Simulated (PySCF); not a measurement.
Gas-phase reaction: 2 H₂BNH₂ + 2 HBO₂ + O₂ → 2 B(OH)₃ + 2 HBNH

Energies from PySCF, thermal terms from the rigid-rotor harmonic-oscillator model, ideal gas at 1 bar. † marks an energy on the PBE0/def2-TZVP geometry and frequencies; other levels use their own. MP2 freezes the core. Open shells (unrestricted): O₂ (multiplicity 3); the rest are closed-shell singlets. H₂BNH₂, HBNH: computed as isolated molecules; such fragments, hydroxides, amides, oligomers or adducts are transient or little studied in the gas. MP2 isn't extrapolated to the basis-set limit; its ΔH°(298 K) is -613.2 kJ in def2-SVP and -654.4 kJ in def2-TZVPP. The harmonic model lacks anharmonicity and excited electronic states, which grow with temperature; levels with a mode under 35 cm⁻¹ are left out. Internal rotation in B(OH)₃ is treated as a harmonic vibration of one conformer, which makes the entropy rough.

ΔH° and ΔS° at 298 K: M06-2X/def2-TZVP† -642 kJ, -186 J/K; MP2/def2-SVP† -613 kJ, -186 J/K; PBE/def2-SVP -549 kJ, -188 J/K; PBE/def2-TZVP† -551 kJ, -186 J/K; PBE0/def2-QZVP† -596 kJ, -186 J/K; LDA/def2-TZVP† -659 kJ, -186 J/K.

Question: With the heat capacities included, give log10 K (1 bar) at 500, 800, 1400, 1600, 2500 K from M06-2X/def2-TZVP†, MP2/def2-SVP†, PBE/def2-SVP, PBE/def2-TZVP†, PBE0/def2-QZVP†, LDA/def2-TZVP†.

Answer: 
```csv
T (K),M06-2X/def2-TZVP†,MP2/def2-SVP†,PBE/def2-SVP,PBE/def2-TZVP†,PBE0/def2-QZVP†,LDA/def2-TZVP†
500,57.5,54.5,47.6,48.0,52.7,59.3
800,32.7,30.8,26.4,26.7,29.7,33.8
1400,15.2,14.1,11.6,11.8,13.5,15.9
1600,12.4,11.4,9.1,9.4,10.9,12.9
2500,5.2,4.6,3.1,3.3,4.3,5.6
```
